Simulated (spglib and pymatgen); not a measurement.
**Ba2YTlCu2O7: one structure**

```
CELL_PARAMETERS angstrom
      3.87823     0.00000     0.00000
      0.00000     3.87823     0.00000
      0.00000     0.00000    12.81036
ATOMIC_POSITIONS crystal
  Ba 0.50000 0.50000 0.20683
  Ba 0.50000 0.50000 0.79317
  Y  0.50000 0.50000 0.50000
  Tl 0.00000 0.00000 0.00000
  Cu 0.00000 0.00000 0.37482
  Cu 0.00000 0.00000 0.62518
  O  0.00000 0.00000 0.16461
  O  0.00000 0.00000 0.83539
  O  0.00000 0.50000 0.38764
  O  0.00000 0.50000 0.61236
  O  0.50000 0.00000 0.38764
  O  0.50000 0.00000 0.61236
  O  0.50000 0.50000 0.00000
```

### Question
Give the reciprocal lattice vectors (with 2π) and the volume of the Brillouin zone.

### Answer
rows in 1/Å:
```
1.6201  0.0000  0.0000
0.0000  1.6201  0.0000
0.0000  0.0000  0.4905
```

Zone volume 1.287 Å⁻³.

### Question
How many irreducible k-points remain of a Γ-centred 12×12×4 mesh, with time reversal?

### Answer
84 of 576.

Structure: Materials Project mp-654374, relaxed with DFT. (spglib and pymatgen; tolerance 0.01 Å.)
